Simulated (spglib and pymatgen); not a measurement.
Space group Pnma (No. 62); a = 5.854 Å, b = 4.267 Å, c = 8.600 Å, α = 90.00°, β = 90.00°, γ = 90.00°

```json
[
 {"atom": "Tl", "site": "4c", "symmetry": ".m.", "x": "0.1785", "y": "0.7500", "z": "0.3979"},
 {"atom": "Pd", "site": "4c", "symmetry": ".m.", "x": "0.1570", "y": "0.7500", "z": "0.0720"},
 {"atom": "Pd", "site": "4c", "symmetry": ".m.", "x": "0.4305", "y": "0.2500", "z": "0.2342"}
]
```

Question: How many optical modes are there at Γ, of which symmetry, and which show in IR and Raman spectra?

Answer: Point group mmm, 12 atoms in the primitive cell, 36 modes. Γ = 6Ag + 3B1g + 6B2g + 3B3g + 3Au + 6B1u + 3B2u + 6B3u. Acoustic: B1u + B2u + B3u. IR active: 5B1u + 2B2u + 5B3u. Raman active: 6Ag + 3B1g + 6B2g + 3B3g. Silent: 3Au. (Labels as in phonopy's character tables, standard setting.)

Question: State what symmetry allows for the dielectric, piezoelectric and elastic tensors.

Answer: 
* **Point group**: mmm
* **Centre of inversion**: yes
* **Chiral (Sohncke) group**: no
* **Spontaneous polarisation**: forbidden
* **Dielectric tensor**: 3 independent; non-zero ε11, ε22, ε33
* **Piezoelectric tensor**: all zero
* **Elastic tensor**: 9 independent; non-zero C11, C12, C13, C22, C23, C33, C44, C55, C66

(Cartesian frame: a along x, b in the xy plane; Voigt indices.)

Coordinates from mp-1101944 of the Materials Project (computed, not measured). Worked out with spglib and pymatgen to 0.01 Å.
